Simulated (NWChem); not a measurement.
# C₃H₅FSi; SMILES C=C=C[SiH2]F

```xyz
10

C     -0.4052     2.7474     0.3110
C     -0.0170     1.6240    -0.2324
C      0.3731     0.4804    -0.7437
Si     0.4059    -1.0570     0.3032
F     -0.7557    -2.0873    -0.1567
H      0.3006     3.4140     0.8011
H     -1.4477     3.0564     0.2867
H      0.6838     0.4459    -1.7902
H      0.1734    -0.6781     1.7178
H      1.7030    -1.7641     0.1409
```
Atoms are numbered in this order, from 1.

Computed with NWChem. All runs use the structure optimised with B3LYP/6-31G* (spherical d). B3LYP is NWChem's, with the RPA form of VWN correlation. Vertical excitations in the gas phase; the lowest state need not have the same character in each row.

```csv
level,"lowest excitation, singlet (eV)",oscillator strength of that lowest state,"lowest state with f > 0.02, singlet (eV)",oscillator strength of that bright state,lowest triplet (eV),orbital gap (eV)
"PBE/def2-SVP, full TDDFT",5.07,0.001,6.34,0.041,4.31,4.94
"B3LYP/def2-SVP, full TDDFT",[?],0.001,[?],[?],[?],[?]
"BHandHLYP/def2-SVP, full TDDFT",5.47,0.001,7.15,0.108,3.73,9.25
```

Problem. Some entries are withheld; supply them.

Solution. 
- B3LYP/def2-SVP, full TDDFT, lowest excitation, singlet (eV): 5.24
- B3LYP/def2-SVP, full TDDFT, lowest state with f > 0.02, singlet (eV): 6.75
- B3LYP/def2-SVP, full TDDFT, oscillator strength of that bright state: 0.067
- B3LYP/def2-SVP, full TDDFT, lowest triplet (eV): 4.19
- B3LYP/def2-SVP, full TDDFT, orbital gap (eV): 6.67
